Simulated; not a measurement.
Input (B3LYP-D3(BJ)/def2-TZVP):

Input for the program:
```yaml
crystal:
  periodic: [false, false, false]
  atoms:
    - {symbol: Si, position_ang: [-1.09170908, -0.42147452, 0.05912026]}
    - {symbol: Si, position_ang: [1.09170908, 0.42147452, -0.05912026]}
    - {symbol: H, position_ang: [-1.80417259, 0.13430899, -1.16431801]}
    - {symbol: H, position_ang: [-1.78305292, 0.40210078, 1.13479131]}
    - {symbol: H, position_ang: [1.78305292, -0.40210078, -1.13479131]}
    - {symbol: H, position_ang: [1.80417259, -0.13430899, 1.16431801]}
basis:
  gaussian:
    orbitals: def2-TZVP
hamiltonian:
  xc: b3lyp
  dispersion: d3bj
total_charge: -1
magnetization: {spin_polarized: true, initial_magnetization: 1}
phonons: {temperatures: {t_min: 298.15, t_max: 298.15, t_step: 100}}
```

Output:

```
Functional definition: B3LYP
integrals: 0.02 GiB planned
698 factors; their error is unknown
mean field: 0.33 GiB planned
mean field evaluation 1: about -15820.8060 eV, gradient 7.6e0 eV
mean field evaluation 2: about -15821.1599 eV, gradient 3.7e0 eV
mean field evaluation 4: about -15821.2659 eV, gradient 3.4e-1 eV
mean field evaluation 8: about -15821.3161 eV, gradient 6.7e-3 eV
mean field evaluation 16: about -15821.3161 eV, gradient 1.2e-5 eV
mean field -15821.31609526 eV, -581.4226424276 hartree, gradient 1.2e-5 eV, S^2 0.761307; 0 other end points of the search recorded, 0 dependent functions left out
the calculation of the forces begins
reference -15821.31635169 eV, -581.4226518514 hartree; 17, 16 occupied and 81, 82 virtual orbitals, 698 factors
these checks for a lower state are left out or cut short: stability, starts, cluster_reference, orbital_swaps, neighbouring_geometries, increment
integrals: 0.02 GiB planned
698 factors; their error is unknown
mean field: 0.33 GiB planned
mean field -15821.31607548 eV, -581.4226417007 hartree, gradient 1.6e-6 eV, S^2 0.761296; 0 other end points of the search recorded, 0 dependent functions left out
the calculation of the forces begins
reference -15821.31633190 eV, -581.4226511238 hartree; 17, 16 occupied and 81, 82 virtual orbitals, 698 factors
these checks for a lower state are left out or cut short: stability, starts, cluster_reference, orbital_swaps, neighbouring_geometries, increment
integrals: 0.02 GiB planned
698 factors; their error is unknown
mean field: 0.33 GiB planned
mean field -15821.31605383 eV, -581.4226409049 hartree, gradient 1.6e-6 eV, S^2 0.761319; 0 other end points of the search recorded, 0 dependent functions left out
the calculation of the forces begins
reference -15821.31631028 eV, -581.4226503292 hartree; 17, 16 occupied and 81, 82 virtual orbitals, 698 factors
these checks for a lower state are left out or cut short: stability, starts, cluster_reference, orbital_swaps, neighbouring_geometries, increment
integrals: 0.02 GiB planned
698 factors; their error is unknown
mean field: 0.33 GiB planned
mean field evaluation 32: about -15821.3160 eV, gradient 6.1e-2 eV
mean field -15821.31600334 eV, -581.4226390498 hartree, gradient 1.8e-6 eV, S^2 0.761290; 0 other end points of the search recorded, 0 dependent functions left out
the calculation of the forces begins
reference -15821.31625975 eV, -581.4226484726 hartree; 17, 16 occupied and 81, 82 virtual orbitals, 698 factors
these checks for a lower state are left out or cut short: stability, starts, cluster_reference, orbital_swaps, neighbouring_geometries, increment
integrals: 0.02 GiB planned
698 factors; their error is unknown
mean field: 0.33 GiB planned
mean field -15821.31607950 eV, -581.4226418483 hartree, gradient 1.8e-6 eV, S^2 0.761325; 0 other end points of the search recorded, 0 dependent functions left out
the calculation of the forces begins
reference -15821.31633595 eV, -581.4226512729 hartree; 17, 16 occupied and 81, 82 virtual orbitals, 698 factors
these checks for a lower state are left out or cut short: stability, starts, cluster_reference, orbital_swaps, neighbouring_geometries, increment
integrals: 0.02 GiB planned
698 factors; their error is unknown
mean field: 0.33 GiB planned
mean field -15821.31605958 eV, -581.4226411165 hartree, gradient 2.1e-6 eV, S^2 0.761310; 0 other end points of the search recorded, 0 dependent functions left out
the calculation of the forces begins
reference -15821.31631602 eV, -581.4226505403 hartree; 17, 16 occupied and 81, 82 virtual orbitals, 698 factors
these checks for a lower state are left out or cut short: stability, starts, cluster_reference, orbital_swaps, neighbouring_geometries, increment
integrals: 0.02 GiB planned
698 factors; their error is unknown
mean field: 0.33 GiB planned
mean field -15821.31610378 eV, -581.4226427406 hartree, gradient 2.3e-6 eV, S^2 0.761305; 0 other end points of the search recorded, 0 dependent functions left out
the calculation of the forces begins
reference -15821.31636021 eV, -581.4226521642 hartree; 17, 16 occupied and 81, 82 virtual orbitals, 698 factors
these checks for a lower state are left out or cut short: stability, starts, cluster_reference, orbital_swaps, neighbouring_geometries, increment
integrals: 0.02 GiB planned
698 factors; their error is unknown
mean field: 0.33 GiB planned
mean field -15821.31608040 eV, -581.4226418814 hartree, gradient 2.2e-6 eV, S^2 0.761307; 0 other end points of the search recorded, 0 dependent functions left out
the calculation of the forces begins
reference -15821.31633683 eV, -581.4226513051 hartree; 17, 16 occupied and 81, 82 virtual orbitals, 698 factors
these checks for a lower state are left out or cut short: stability, starts, cluster_reference, orbital_swaps, neighbouring_geometries, increment
integrals: 0.02 GiB planned
698 factors; their error is unknown
mean field: 0.33 GiB planned
mean field evaluation 64: about -15821.3161 eV, gradient 5.0e-5 eV
mean field -15821.31609398 eV, -581.4226423806 hartree, gradient 2.2e-6 eV, S^2 0.761307; 0 other end points of the search recorded, 0 dependent functions left out
the calculation of the forces begins
reference -15821.31635041 eV, -581.4226518043 hartree; 17, 16 occupied and 81, 82 virtual orbitals, 698 factors
these checks for a lower state are left out or cut short: stability, starts, cluster_reference, orbital_swaps, neighbouring_geometries, increment
integrals: 0.02 GiB planned
698 factors; their error is unknown
mean field: 0.33 GiB planned
mean field -15821.31606083 eV, -581.4226411624 hartree, gradient 1.6e-6 eV, S^2 0.761307; 0 other end points of the search recorded, 0 dependent functions left out
the calculation of the forces begins
reference -15821.31631727 eV, -581.4226505863 hartree; 17, 16 occupied and 81, 82 virtual orbitals, 698 factors
these checks for a lower state are left out or cut short: stability, starts, cluster_reference, orbital_swaps, neighbouring_geometries, increment
integrals: 0.02 GiB planned
698 factors; their error is unknown
mean field: 0.33 GiB planned
mean field -15821.31606688 eV, -581.4226413848 hartree, gradient 1.7e-6 eV, S^2 0.761308; 0 other end points of the search recorded, 0 dependent functions left out
the calculation of the forces begins
reference -15821.31632331 eV, -581.4226508083 hartree; 17, 16 occupied and 81, 82 virtual orbitals, 698 factors
Total energy: -15821.54859431 eV, -581.4311866101 hartree
Atom 0 at    -1.091709    -0.421475     0.059120 Å, force     0.001256     0.001670    -0.000206 eV/Å
Atom 1 at     1.091709     0.421475    -0.059120 Å, force    -0.001256    -0.001670     0.000206 eV/Å
Atom 2 at    -1.804173     0.134309    -1.164318 Å, force    -0.000140    -0.000315     0.000258 eV/Å
Atom 3 at    -1.783053     0.402101     1.134791 Å, force    -0.000144    -0.000365    -0.000176 eV/Å
Atom 4 at     1.783053    -0.402101    -1.134791 Å, force     0.000144     0.000365     0.000176 eV/Å
Atom 5 at     1.804173    -0.134309     1.164318 Å, force     0.000140     0.000315    -0.000258 eV/Å
Dipole moment:    -0.000000     0.000000    -0.000000 e Å
Vibrations: 199.28 351.45 395.91 457.52 671.84 677.62 930.66 940.59 1992.75 1993.46 2003.42 2010.36 cm⁻¹, zero-point energy 0.782641 eV
```
